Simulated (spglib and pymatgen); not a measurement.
Total pair distribution g(r) of the ideal crystal, all pairs weighted alike, broadened by a Gaussian of σ = 0.08 Å:

```tsv
r (Å)	g(r)
2.8	0.00
2.9	0.01
3.0	0.20
3.1	1.43
3.2	3.59
3.3	3.54
3.4	1.83
3.5	1.47
3.6	2.34
3.7	1.91
3.8	1.20
3.9	1.02
4.0	1.02
4.1	0.80
4.2	0.50
4.3	0.36
4.4	0.67
4.5	1.29
4.6	2.18
4.7	2.27
4.8	1.29
4.9	0.56
5.0	0.41
5.1	0.11
5.2	0.02
5.3	0.14
5.4	0.50
5.5	0.99
5.6	1.15
5.7	0.78
5.8	0.47
5.9	0.30
6.0	0.37
```

Task: Pick the candidate that matches the pair distribution.
A) Ba3P2, I-42d (No. 122), a = b = 9.8975 Å, c = 29.6480 Å, α = β = γ = 90.00°
B) Zn3P2, P4₂/nmc, origin choice 1 (No. 137), a = b = 8.0364 Å, c = 11.3200 Å, α = β = γ = 90.00°
C) P7Pb, P2₁/c (No. 14), a = 9.7530 Å, b = 6.8791 Å, c = 12.7143 Å, α = γ = 90.00°, β = 122.68°
D) BaSr3, I4/mmm (No. 139), a = b = 6.2132 Å, c = 12.3094 Å, α = β = γ = 90.00°

Result: A, Ba3P2, I-42d (No. 122), a = b = 9.8975 Å, c = 29.6480 Å, α = β = γ = 90.00°

Other candidates: P7Pb, DFT-relaxed, Materials Project mp-1201560; BaSr3, DFT-relaxed, Materials Project mp-1183335; Zn3P2, DFT-relaxed, Materials Project mp-2071.

Structure: Materials Project mp-32606, relaxed with DFT. By spglib and pymatgen, symprec 0.01 Å.
